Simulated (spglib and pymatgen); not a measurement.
A powder of H$_{4}$IN is tetragonal.

Simulated powder pattern, Ag Kα, λ = 0.560885 Å (kinematic, ideal powder, no thermal factors, no anomalous dispersion; the 18 strongest lines at most, above 1 %, up to 2θ = 30°):

| 2θ (°) | I/Imax (%) |
|---|---|
| 7.29 | 30 |
| 7.40 | 66 |
| 8.97 | 11 |
| 10.39 | 100 |
| 10.47 | 53 |
| 12.76 | 34 |
| 14.82 | 20 |
| 16.39 | 13 |
| 16.53 | 18 |
| 16.58 | 20 |
| 18.00 | 16 |
| 18.13 | 41 |
| 18.75 | 12 |
| 20.86 | 10 |
| 22.16 | 11 |
| 23.54 | 9.9 |
| 24.67 | 12 |
| 27.90 | 11 |

Index the lines and give the lattice centring and cell parameters.

Centring P, a = 6.149 Å, b = 6.149 Å, c = 4.414 Å, α = 90.00°, β = 90.00°, γ = 90.00°. Lines: 7.29° (001), 7.40° (110), 8.97° (101), 10.39° (111), 10.47° (200), 12.76° (201), 14.82° (220), 16.39° (112), 16.53° (221), 16.58° (310), 18.00° (202), 18.13° (311), 18.75° (212), 20.86° (222), 22.16° (312), 23.54° (420), 24.67° (421), 27.90° (511). The structure behind the pattern has space group P4/nmm, origin choice 1 (No. 129); the lines alone need not fix it.

Coordinates from mp-643062 of the Materials Project (computed, not measured). (spglib and pymatgen; tolerance 0.01 Å.)
